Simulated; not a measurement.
Starting geometry of a relaxation: [C4H5Si]+, multiplicity 1.

```xyz
10

C      0.5039    -0.9256    -0.5707
C     -0.6527    -1.4473    -0.2450
C     -1.1156     0.0152    -0.2567
C     -0.3623     1.0565     0.2985
Si     1.4829     0.4447     0.4044
H     -1.3083    -2.2827    -0.3211
H     -2.0757     0.1638    -0.7252
H     -0.7107     2.0028     0.2672
H      2.3073     1.1589    -0.4882
H      1.9311    -0.1861     1.6368
```
Charge +1, spin multiplicity 1.

**Question.** Describe the outcome of relaxing it with r2SCAN/def2-TZVP, unrestricted as run.

**Answer.** After 12 energy evaluations the energy has fallen by 0.45 eV and the intended bonds are there. The end point (C1): minimum.

Final geometry:
```xyz
10

C      0.5217    -0.9543    -0.6546
C     -0.6531    -1.3721    -0.2847
C     -1.1898     0.0158    -0.1960
C     -0.3582     1.0003     0.2679
Si     1.4119     0.3911     0.3765
H     -1.1865    -2.3097    -0.2029
H     -2.1443     0.2113    -0.6838
H     -0.6548     2.0386     0.1383
H      2.3508     1.2513    -0.3556
H      1.9023    -0.2721     1.5949
```

No other multiplicity that converged ends lower. At the end point <S²> = 0.00. Bonds are judged by distance (1.2 times the sum of covalent radii, 1.32 for bridging hydrogen, 1.5 where pieces are held stiffly; atoms across a flat four-ring of two O, N, S or halogen bridges, and doubly bridged s-block atoms, are not joined).
